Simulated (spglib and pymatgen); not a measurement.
Space group C2/m (No. 12); a = 9.852 Å, b = 3.935 Å, c = 9.983 Å, α = γ = 90.00°, β = 106.76°

| atom | site | symmetry | x | y | z |
|---|---|---|---|---|---|
| Tb | 4i | m | 0.2216 | 0.5000 | 0.2056 |
| Ti | 4i | m | 0.1191 | 0.0000 | 0.4307 |
| Cl | 4i | m | 0.3850 | 0.0000 | 0.0943 |
| O | 4i | m | 0.1508 | 0.0000 | 0.2540 |
| O | 4i | m | 0.3324 | 0.0000 | 0.5645 |
| O | 4i | m | 0.0774 | 0.0000 | 0.6238 |

Task: List the strongest reflections for neutron radiation (λ = 1.5401 Å).

Result: Simulated powder pattern, neutron, λ = 1.5401 Å (kinematic, ideal powder, no thermal factors, coherent scattering alone; the 30 strongest lines at most, above 1 %, up to 2θ = 90°):

| 2θ (°) | d (Å) | I/Imax (%) | hkl |
|---|---|---|---|
| 9.24 | 9.559 | 11 | (001) |
| 18.79 | 4.717 | 13 | (200) |
| 25.22 | 3.528 | 20 | (-1 1 1) |
| 32.54 | 2.748 | 55 | (112) |
| 36.47 | 2.461 | 28 | (-4 0 1) |
| 36.54 | 2.457 | 19 | (310) |
| 36.90 | 2.433 | 22 | (-2 0 4) |
| 37.15 | 2.418 | 100 | (-3 1 2) |
| 38.34 | 2.345 | 43 | (203) |
| 39.60 | 2.273 | 12 | (113) |
| 40.98 | 2.200 | 14 | (-3 1 3) |
| 42.88 | 2.107 | 48 | (-1 1 4) |
| 46.08 | 1.968 | 41 | (020) |
| 47.77 | 1.902 | 19 | (114) |
| 57.36 | 1.605 | 28 | (511) |
| 60.14 | 1.537 | 24 | (-4 2 1) |
| 60.44 | 1.530 | 19 | (-2 2 4) |
| 61.44 | 1.507 | 39 | (223) |
| 62.45 | 1.485 | 12 | (512) |
| 62.91 | 1.476 | 13 | (-5 1 5) |
| 66.59 | 1.403 | 12 | (116) |
| 69.48 | 1.351 | 15 | (-5 1 6) |
| 71.05 | 1.325 | 23 | (-7 1 2) |
| 71.76 | 1.314 | 17 | (-7 1 3) |
| 76.68 | 1.241 | 14 | (132) |
| 79.37 | 1.206 | 31 | (-3 3 2) |
| 81.09 | 1.185 | 31 | (-3 1 8) |
| 83.10 | 1.161 | 18 | (-1 3 4) |
| 85.63 | 1.133 | 12 | (515) |
| 89.76 | 1.091 | 14 | (425) |

Structure: Materials Project mp-1208319, relaxed with DFT. (spglib and pymatgen; tolerance 0.01 Å.)
